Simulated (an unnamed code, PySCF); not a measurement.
This unnamed-code input computes a PBE/def2-TZVPD energy:

Input for the unnamed code:
```yaml
crystal:
  periodic: [false, false, false]
  atoms:
    - {symbol: O, position_ang: [-0.85177096, -0.26286977, -1.11410600]}
    - {symbol: O, position_ang: [-0.78317183, -0.24781217, 0.26778959]}
    - {symbol: N, position_ang: [0.38790164, 0.11808364, 0.85166684]}
    - {symbol: O, position_ang: [1.29552886, 0.40735875, 0.10110793]}
basis:
  gaussian:
    orbitals: def2-TZVPD
hamiltonian:
  xc: {name: PBE}
total_charge: -1
output: {forces: true}
```

Problem. Write an input for the same energy in PySCF and say what it gives.

Solution. 
```python
from pyscf import gto, scf, dft

mol = gto.M(
    atom='''
    O    -0.85177096   -0.26286977   -1.11410600
    O    -0.78317183   -0.24781217    0.26778959
    N     0.38790164    0.11808364    0.85166684
    O     1.29552886    0.40735875    0.10110793
    ''',
    basis='def2-tzvpd',
    charge=-1,
    spin=0,
    verbose=4,
)

mf = dft.RKS(mol, xc='pbe').density_fit(auxbasis='def2-universal-jkfit')
mf.grids.level = 3
mf.conv_tol = 1e-9
mf.max_cycle = 100
mf.max_memory = 1500
mf.kernel()
if not mf.converged:
    mf = mf.newton()
    mf.kernel(mf.make_rdm1())
mf.analyze()
```
It gives -280.15401 Eh, and the unnamed code -280.15395 Eh, a difference of 0.06 mEh, from the treatment of integrals and grids.

It need not be the lowest isomer of its formula. Whether it binds its extra electron was not tested at this geometry.
